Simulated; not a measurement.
HCl5Si2, charge -1, doublet, geometry from GFN2-xTB (a state made from the parent by changing its charge; the spin is typed, not shown lowest) (a gas-phase anion, which may not be bound at this level); PBE/STO-3G.

The program was given this input:
Input for the program:
```yaml
crystal:
  periodic: [false, false, false]
  atoms:
    - {symbol: Cl, position_ang: [2.00365584, -1.98281306, 0.40230230]}
    - {symbol: Si, position_ang: [1.45854084, -0.23801100, -0.60294710]}
    - {symbol: Cl, position_ang: [2.52260769, 1.26642495, 0.37503303]}
    - {symbol: Si, position_ang: [-0.71568599, 0.11546027, 0.13756607]}
    - {symbol: Cl, position_ang: [-2.36389574, 0.39125038, 1.63251723]}
    - {symbol: Cl, position_ang: [-1.19921545, 1.84676926, -0.97595558]}
    - {symbol: Cl, position_ang: [-1.71731132, -1.39710933, -0.94873129]}
    - {symbol: H, position_ang: [2.42073467, -0.40116737, -1.73248226]}
basis:
  gaussian:
    orbitals: STO-3G
hamiltonian:
  xc: pbe
total_charge: -1
magnetization: {spin_polarized: true, initial_magnetization: 1}
```

It wrote (shortened):

```
Functional definition: PBE
704 factors; integrals over basis functions are off by at most 2.7e-5 eV
mean field evaluation 1: about -77482.3970 eV, gradient 2.8e1 eV
mean field evaluation 2: about -77459.4872 eV, gradient 6.0e1 eV
mean field evaluation 4: about -77489.5343 eV, gradient 3.4e0 eV
mean field evaluation 8: about -77489.6943 eV, gradient 2.3e-2 eV
mean field -77489.69428992 eV, -2847.6937407534 hartree, gradient 8.8e-5 eV, S^2 0.752131; 0 other end points of the search recorded, 0 dependent functions left out
reference -77489.69431429 eV, -2847.6937416488 hartree; 58, 57 occupied and 6, 7 virtual orbitals, 704 factors
Total energy: -77489.69431429 eV, -2847.6937416488 hartree
```
